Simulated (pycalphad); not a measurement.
Computed with pycalphad from the COST 507 light-alloy database (1999), at 1 atm. The data set is of 1999 and partly superseded. Phase fractions are per mole of atoms.

Q: Give the equilibrium state of Fe-4.21Ti (at.%) at 1175 K.

A: 
```
T = 1175.00 K, P = 101325 Pa, N = 1 mol of atoms
G = -58321 J/mol, H = 30951 J/mol, S = 75.98 J/(mol K)  (SER reference)
chemical potentials (J/mol): Fe -55228, Ti -128701
phase             fraction      x(Fe)      x(Ti)
BCC_A2              0.9922     0.9598     0.0402
LAVES_C14           0.0078     0.7212     0.2788
```

Q: Give the equilibrium state of Fe-4.21Ti (at.%) at 1700 K.

A: 
```
T = 1700.00 K, P = 101325 Pa, N = 1 mol of atoms
G = -102263 J/mol, H = 54061 J/mol, S = 91.96 J/(mol K)  (SER reference)
chemical potentials (J/mol): Fe -98698, Ti -183372
phase             fraction      x(Fe)      x(Ti)
BCC_A2              0.7995     0.9653     0.0347
LIQUID              0.2005     0.9285     0.0715
```

Database names, with the compositions (at.%) that they take in these runs: LAVES_C14: Fe 67-72 Ti 28-33. BCC_A2 is bcc.
